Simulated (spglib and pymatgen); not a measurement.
## Y(CoB)₂ in I4/mmm

Space group I4/mmm (No. 139); a = 3.5344 Å, b = 3.5344 Å, c = 9.4117 Å, α = 90.00°, β = 90.00°, γ = 90.00°

```
atom  site  symmetry       x       y       z
----  ----  --------  ------  ------  ------
Y       2a     4/mmm  0.0000  0.0000  0.0000
Co      4d      -4m2  0.0000  0.5000  0.2500
B       4e       4mm  0.0000  0.0000  0.3453
```

Problem. How many optical modes are there at Γ, of which symmetry, and which show in IR and Raman spectra?

Solution. Point group 4/mmm, 5 atoms in the primitive cell, 15 modes. Γ = A1g + B1g + 2Eg + 3A2u + 3Eu. Acoustic: A2u + Eu. IR active: 2A2u + 2Eu. Raman active: A1g + B1g + 2Eg. Silent: none. (Labels as in phonopy's character tables, standard setting.)

Coordinates from mp-3515 of the Materials Project (computed, not measured). Worked out with spglib and pymatgen to 0.01 Å.
